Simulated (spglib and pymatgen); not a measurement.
## LaCuO₃ in Pm-3m

Space group Pm-3m (No. 221); a = b = c = 3.872 Å, α = β = γ = 90.00°

```tsv
atom	site	symmetry	x	y	z
La	1b	m-3m	0.5000	0.5000	0.5000
Cu	1a	m-3m	0.0000	0.0000	0.0000
O	3d	4/mm.m	0.0000	0.0000	0.5000
```

Question: Expand the sites to the full conventional cell.

Answer: 5 atoms, in fractional coordinates:

```tsv
atom	x	y	z
La	0.5000	0.5000	0.5000
Cu	0.0000	0.0000	0.0000
O	0.0000	0.0000	0.5000
O	0.0000	0.5000	0.0000
O	0.5000	0.0000	0.0000
```

Structure: Materials Project mp-1076070, relaxed with DFT. Worked out with spglib and pymatgen to 0.01 Å.
